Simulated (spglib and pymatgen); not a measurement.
## Li2H6Pt in Fm-3m

```cif
data_H24Li8Pt4
_chemical_formula_sum 'Li8 H24 Pt4'
_space_group_name_H-M_alt 'Fm-3m'
_space_group_IT_number 225
_space_group_name_Hall '-F 4 2 3'
_cell_length_a 6.64985
_cell_length_b 6.64985
_cell_length_c 6.64985
_cell_angle_alpha 90.000
_cell_angle_beta 90.000
_cell_angle_gamma 90.000
loop_
_atom_site_label
_atom_site_type_symbol
_atom_site_symmetry_multiplicity
_atom_site_Wyckoff_symbol
_atom_site_fract_x
_atom_site_fract_y
_atom_site_fract_z
_atom_site_occupancy
Li1 Li 8 c 0.25000 0.25000 0.25000 1
H1 H 24 e 0.00000 0.00000 0.24521 1
Pt1 Pt 4 a 0.00000 0.00000 0.00000 1
```

Q: Decompose the zone-centre vibrations into irreducible representations and say which are IR or Raman active.

A: Point group m-3m, 9 atoms in the primitive cell, 27 modes. Γ = A1g + Eg + T1g + 2T2g + 4T1u + T2u. Acoustic: T1u. IR active: 3T1u. Raman active: A1g + Eg + 2T2g. Silent: T1g + T2u. (Labels as in phonopy's character tables, standard setting.)

Coordinates from mp-1078552 of the Materials Project (computed, not measured). Analysis: spglib and pymatgen, 0.01 Å.
